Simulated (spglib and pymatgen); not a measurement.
```
CELL_PARAMETERS angstrom
      6.96272     0.00000     0.00000
     -0.13939     7.12854     0.00000
     -2.69378    -3.53691     8.21145
ATOMIC_POSITIONS crystal
  Bi 0.22670 0.59950 0.47690
  Bi 0.77330 0.40050 0.52310
  Bi 0.27070 0.22960 0.69940
  Bi 0.72930 0.77040 0.30060
  Bi 0.19260 0.82560 0.90260
  Bi 0.80740 0.17440 0.09740
  P  0.22660 0.97460 0.29860
  P  0.77340 0.02540 0.70140
  P  0.68570 0.63070 0.90250
  P  0.31430 0.36930 0.09750
  O  0.10360 0.48140 0.63840
  O  0.89640 0.51860 0.36160
  O  0.20980 0.87640 0.68330
  O  0.79020 0.12360 0.31670
  O  0.06680 0.98260 0.14480
  O  0.93320 0.01740 0.85520
  O  0.30210 0.19040 0.43990
  O  0.69790 0.80960 0.56010
  O  0.12190 0.84170 0.36300
  O  0.87810 0.15830 0.63700
  O  0.40030 0.88040 0.23920
  O  0.59970 0.11960 0.76080
  O  0.50290 0.49590 0.75150
  O  0.49710 0.50410 0.24850
  O  0.72890 0.55440 0.04430
  O  0.27110 0.44560 0.95570
  O  0.62160 0.84620 0.96760
  O  0.37840 0.15380 0.03240
  O  0.86760 0.62030 0.83820
  O  0.13240 0.37970 0.16180
```

Q: Write the same structure as an XYZ file.

A: 
```xyz
30
Lattice="6.9627 0.0000 0.0000 -0.1394 7.1285 0.0000 -2.6938 -3.5369 8.2115" Properties=species:S:1:pos:R:3 pbc="T T T"
Bi     0.2102     2.5868     3.9160
Bi     3.9193     1.0048     4.2954
Bi    -0.0312    -0.8370     5.7431
Bi     4.1608     4.4286     2.4684
Bi    -1.2055     2.6929     7.4117
Bi     5.3350     0.8987     0.7998
P      0.6375     5.8913     2.4519
P      3.4920    -2.2997     5.7595
P      2.2553     1.3039     7.4108
P      1.8743     2.2877     0.8006
O     -1.0655     1.1737     5.2422
O      5.1950     2.4179     2.9693
O     -0.5020     3.8307     5.6109
O      4.6316    -0.2391     2.6006
O     -0.0619     6.4924     1.1890
O      4.1915    -2.9007     7.0224
O      0.8919    -0.1986     3.6122
O      3.2376     3.7902     4.5992
O     -0.2464     4.7162     2.9808
O      4.3760    -1.1246     5.2307
O      2.0201     5.4299     1.9642
O      2.1094    -1.8383     6.2473
O      1.4081     0.8771     6.1709
O      2.7215     2.7146     2.0405
O      4.8785     3.7954     0.3638
O     -0.7490    -0.2038     7.8477
O      1.6036     2.6099     7.9454
O      2.5260     0.9818     0.2661
O      3.6965     1.4572     6.8828
O      0.4331     2.1344     1.3286
```

The structure is the DFT-relaxed one (GGA, GGA+U or r2SCAN) of Materials Project entry mp-1205424. (spglib and pymatgen; tolerance 0.01 Å.)
